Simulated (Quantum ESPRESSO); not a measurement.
Field gradients of Rb2InBiF6 from PBE PAW (JTH datasets; density from pw.x of a modified build of Quantum ESPRESSO, gradients reconstructed from it by a script), 22.5 Ha, k-mesh 4×4×4 through Γ:

```yaml
crystal:
  lattice:
    - [0.00000, 4.87586, 4.87586]
    - [4.87586, 0.00000, 4.87586]
    - [4.87586, 4.87586, 0.00000]
  atoms:
    - { symbol: Rb, position: [0.75000, 0.75000, 0.75000] }
    - { symbol: Rb, position: [0.25000, 0.25000, 0.25000] }
    - { symbol: In, position: [0.50000, 0.50000, 0.50000] }
    - { symbol: Bi, position: [0.00000, 0.00000, 0.00000] }
    - { symbol: F, position: [0.76625, 0.23375, 0.23375] }
    - { symbol: F, position: [0.23375, 0.76625, 0.76625] }
    - { symbol: F, position: [0.23375, 0.76625, 0.23375] }
    - { symbol: F, position: [0.76625, 0.23375, 0.76625] }
    - { symbol: F, position: [0.23375, 0.23375, 0.76625] }
    - { symbol: F, position: [0.76625, 0.76625, 0.23375] }
```
The cell comes from the Materials Project (a computed structure). It is Rb2InBiF6 in Fm-3m; whether this form has been observed was not checked. Stability against distortions was not tested.

Vzz is the sum of three terms, each taken along its main axis: the smooth valence density, the ions (nucleus and frozen core) with the augmentation charges of all other spheres, and the all-electron minus smooth density in the atom's own sphere. The split hangs on the datasets.  Cores are frozen. Against all-electron runs on small test molecules, this scheme's |Vzz| missed by −6 to +4 % (−29 % in KF) on F.

```json
[
 {"site": "F (atoms 5, 6, 7, 8, 9, 10)", "smooth valence density": "-0.131", "ions and other spheres": "0.240", "own sphere": "___", "Vzz (a.u.)": "___"}
]
```

### Question
Fill in the missing entries.

### Answer

- F (atoms 5, 6, 7, 8, 9, 10), own sphere: 0.445
- F (atoms 5, 6, 7, 8, 9, 10), Vzz (a.u.): 0.554
